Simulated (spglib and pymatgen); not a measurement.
Total pair distribution g(r) of the ideal crystal, all pairs weighted alike, broadened by a Gaussian of σ = 0.08 Å:

```
r (Å) | g(r)
      1.7 |  0.00
      1.8 | # 0.13
      1.9 | ########## 1.34
      2.0 | ########################### 3.66
      2.1 | ######################### 3.33
      2.2 | ######### 1.24
      2.3 | # 0.16
      2.4 |  0.00
      2.5 |  0.01
      2.6 | # 0.11
      2.7 | #### 0.60
      2.8 | ################ 2.18
      2.9 | ############################## 4.03
      3.0 | ################# 2.26
      3.1 | #### 0.57
      3.2 | # 0.09
      3.3 |  0.04
      3.4 | #### 0.47
      3.5 | ############ 1.61
      3.6 | ############ 1.60
      3.7 | #### 0.56
      3.8 | # 0.10
      3.9 | # 0.15
      4.0 | #### 0.54
      4.1 | ####### 0.92
      4.2 | ##### 0.65
      4.3 | # 0.19
      4.4 | ### 0.40
      4.5 | ################ 2.14
      4.6 | ######################## 3.28
      4.7 | ############# 1.69
      4.8 | ### 0.46
      4.9 | ######## 1.05
      5.0 | #################### 2.64
      5.1 | ################ 2.12
      5.2 | #### 0.56
      5.3 |  0.05
      5.4 |  0.00
      5.5 |  0.00
      5.6 |  0.06
      5.7 | #### 0.51
      5.8 | ######## 1.11
      5.9 | ##### 0.68
      6.0 | ##### 0.63
```

Q: Pick the candidate that matches the pair distribution.
A. Li2NiO2F, P-3m1 (No. 164), a = b = 2.9000 Å, c = 14.3078 Å, α = β = 90.00°, γ = 120.00°
B. Li3Fe(NiO3)2, C2/m (No. 12), a = 13.0495 Å, b = 2.9145 Å, c = 5.8647 Å, α = γ = 90.00°, β = 103.85°
C. Sr2NiO3F, I4mm (No. 107), a = b = 3.8344 Å, c = 13.1498 Å, α = β = γ = 90.00°
D. Li3Cr2NiO6, C2/m (No. 12), a = 12.8903 Å, b = 2.9449 Å, c = 5.8969 Å, α = γ = 90.00°, β = 103.24°

A: A, Li2NiO2F, P-3m1 (No. 164), a = b = 2.9000 Å, c = 14.3078 Å, α = β = 90.00°, γ = 120.00°

Other candidates: Li3Cr2NiO6, DFT-relaxed, Materials Project mp-756842; Sr2NiO3F, DFT-relaxed, Materials Project mp-1218709; Li3Fe(NiO3)2, DFT-relaxed, Materials Project mp-773709.

Structure: Materials Project mp-758524, relaxed with DFT. Worked out with spglib and pymatgen to 0.01 Å.
